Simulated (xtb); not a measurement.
Cl₃Tb, septet, from a rough starting geometry (GFN-xTB shapes and energies of metal compounds can be far from the true ones) (GFN-xTB holds the 4f electrons in the core, so unpaired electrons go into valence orbitals and the state isn't the physical one); GFN2-xTB (xtb).

Here is a job for xtb.
```
$ xtb mol.xyz --gfn 2 --uhf 6 --opt vtight --json

# file mol.xyz
4

Tb     0.01349206    -0.00365115    -0.00399206
Cl     2.31644042    -0.41679176    -0.66576315
Cl    -0.82842599    -1.00701077     2.00815704
Cl    -1.41526994     1.32899266    -1.41823076
```

The log (banner, timings and long lists left out):

```
   ID    Z sym.   atoms
    1   65 Tb     1
    2   17 Cl     2-4

           -------------------------------------------------
          |                Calculation Setup                |
           -------------------------------------------------

           -------------------------------------------------
          |                 G F N 2 - x T B                 |
           -------------------------------------------------

          ...................................................
          :                      SETUP                      :
          :.................................................:
          :  # basis functions                  40          :
          :  # atomic orbitals                  36          :
          :  # shells                           12          :
          :  # electrons                        24          :
          :  max. iterations                   250          :
          :  Hamiltonian                  GFN2-xTB          :
          :  restarted?                      false          :
          :  GBSA solvation                  false          :
          :  PC potential                    false          :
          :  electronic temp.          300.0000000     K    :
          :  accuracy                    1.0000000          :
          :  -> integral cutoff          0.2500000E+02      :
          :  -> integral neglect         0.1000000E-07      :
          :  -> SCF convergence          0.1000000E-05 Eh   :
          :  -> wf. convergence          0.1000000E-03 e    :
          :  Broyden damping             0.4000000          :
          :  net charge                          0          :
          :  unpaired electrons                  6          :
          ...................................................

 iter      E             dE          RMSdq      gap      omega  full diag
   1     -3.0607922 -0.306079E+01  0.510E+01    0.19       0.0  T
   2    -10.4368939 -0.737610E+01  0.291E+01    0.04       1.0  T
   3    -10.4405577 -0.366377E-02  0.291E+01    0.05       1.0  T
   4    -13.4889930 -0.304844E+01  0.147E+01    0.09       1.0  T
   5    -13.9572012 -0.468208E+00  0.130E+01    0.08       1.0  T
   6    -13.5893945  0.367807E+00  0.133E+01    0.09       1.0  T
   7    -13.5446107  0.447838E-01  0.149E+01    0.07       1.0  T
   8    -13.5395008  0.510992E-02  0.150E+01    0.07       1.0  T
   9    -13.5383308  0.117001E-02  0.129E+01    0.08       1.0  T
[...]
 * total energy  :   -14.4880969 Eh     change        0.7880826E-02 Eh
 * total energy  :   -14.4976204 Eh     change       -0.9523568E-02 Eh
 * total energy  :   -14.4955722 Eh     change        0.2048185E-02 Eh
 * total energy  :   -14.4979612 Eh     change       -0.2389007E-02 Eh
 * total energy  :   -14.4980417 Eh     change       -0.8048653E-04 Eh
 * total energy  :   -14.4980947 Eh     change       -0.5294785E-04 Eh
 * total energy  :   -14.4981857 Eh     change       -0.9105576E-04 Eh
 * total energy  :   -14.4982001 Eh     change       -0.1438245E-04 Eh
 * total energy  :   -14.4982081 Eh     change       -0.7941809E-05 Eh
 * total energy  :   -14.4982110 Eh     change       -0.2894296E-05 Eh
 * total energy  :   -14.4982112 Eh     change       -0.2808654E-06 Eh
 * total energy  :   -14.4982113 Eh     change       -0.1841346E-07 Eh
   *** GEOMETRY OPTIMIZATION CONVERGED AFTER 21 ITERATIONS ***
         :: total energy             -14.498211257558 Eh    ::
[...]
       ...                                ...                  ...
        36                          1.1815524              32.1517
      -------------------------------------------------------------
                  HL-Gap            0.0069325 Eh            0.1886 eV
             Fermi-level           -0.3943070 Eh          -10.7296 eV

     #   Z          covCN         q      C6AA      α(0)
     1  65 Tb       2.148    -0.746   378.499    42.396
     2  17 Cl       1.330     0.241    92.289    14.697
     3  17 Cl       1.330     0.241    92.289    14.698
     4  17 Cl       0.718     0.264    91.340    14.618

 Mol. C6AA /au·bohr⁶  :       2277.136236
 Mol. C8AA /au·bohr⁸  :     228090.958970
 Mol. α(0) /au        :         86.409354

Wiberg/Mayer (AO) data.
largest (>0.10) Wiberg bond orders for each atom

 ---------------------------------------------------------------------------
     #   Z sym  total        # sym  WBO       # sym  WBO       # sym  WBO
 ---------------------------------------------------------------------------
     1  65 Tb   1.324 --     4 Cl   0.479     2 Cl   0.422     3 Cl   0.422
     2  17 Cl   1.305 --     3 Cl   0.690     1 Tb   0.422     4 Cl   0.193
     3  17 Cl   1.305 --     2 Cl   0.690     1 Tb   0.422     4 Cl   0.193
     4  17 Cl   0.864 --     1 Tb   0.479     2 Cl   0.193     3 Cl   0.193
 ---------------------------------------------------------------------------

Topologies differ in total number of bonds
Writing topology from bond orders to xtbtopo.mol

molecular dipole:
                 x           y           z       tot (Debye)
 q only:        0.465      -0.441       0.451
   full:        0.109      -0.103       0.106       0.466
molecular quadrupole (traceless):
                xx          xy          yy          xz          yz          zz
 q only:        1.416      -6.213      -1.619       4.710      -6.785       0.204
  q+dip:        1.337      -3.914      -1.638       2.284      -4.661       0.301
   full:        0.590      -0.314      -0.748      -0.565      -0.743       0.158

optimized geometry written to: xtbopt.xyz

           -------------------------------------------------
          | TOTAL ENERGY              -14.498211257558 Eh   |
          | GRADIENT NORM               0.000013538139 Eh/α |
          | HOMO-LUMO GAP               0.188644079446 eV   |
           -------------------------------------------------

normal termination of xtb
```
